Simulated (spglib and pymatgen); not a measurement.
Space group P321 (No. 150); a = b = 9.1376 Å, c = 5.0199 Å, α = β = 90.00°, γ = 120.00°

```csv
atom,site,symmetry,x,y,z
Tl,3f,.2.,0.7137,0.7137,0.5000
Tl,3e,.2.,0.0000,0.6235,0.0000
Te,2d,3..,0.6667,0.3333,0.4888
Te,1a,32.,0.0000,0.0000,0.0000
O,6g,1,0.2446,0.4658,0.2929
O,6g,1,0.5380,0.1353,0.2688
O,6g,1,0.1996,0.1199,0.2154
```

All Te atoms are moved by 0.15 Å along [110], the rest is kept.

Question: Which space group has the crystal after this change?

Answer: Monoclinic, point group 2 (order 2, from 6), Pearson symbol mS54. (No energy is implied.) Sites in one of the equivalent settings:

Space group C2 (No. 5); a = 15.827 Å, b = 9.138 Å, c = 5.020 Å, α = 90.00°, β = 90.00°, γ = 90.00°

| atom | site | symmetry | x | y | z |
|---|---|---|---|---|---|
| Tl | 2b | 2 | 0.5000 | 0.2137 | 0.5000 |
| Tl | 4c | 1 | 0.1432 | 0.1432 | 0.5000 |
| Tl | 2a | 2 | 0.0000 | 0.3765 | 0.0000 |
| Tl | 4c | 1 | 0.3117 | 0.3117 | 0.0000 |
| Te | 4c | 1 | 0.3333 | 0.0164 | 0.5112 |
| Te | 2a | 2 | 0.0000 | 0.0164 | 0.0000 |
| O | 4c | 1 | 0.2671 | 0.4883 | 0.7071 |
| O | 4c | 1 | 0.3777 | 0.1565 | 0.2929 |
| O | 4c | 1 | 0.1106 | 0.3552 | 0.7071 |
| O | 4c | 1 | 0.0676 | 0.5296 | 0.2688 |
| O | 4c | 1 | 0.2014 | 0.3366 | 0.2688 |
| O | 4c | 1 | 0.2310 | 0.6338 | 0.2688 |
| O | 4c | 1 | 0.4002 | 0.4799 | 0.2154 |
| O | 4c | 1 | 0.0399 | 0.1598 | 0.2154 |
| O | 4c | 1 | 0.0600 | 0.8603 | 0.2154 |

The structure is the DFT-relaxed one (GGA, GGA+U or r2SCAN) of Materials Project entry mp-18191. By spglib and pymatgen, symprec 0.01 Å.
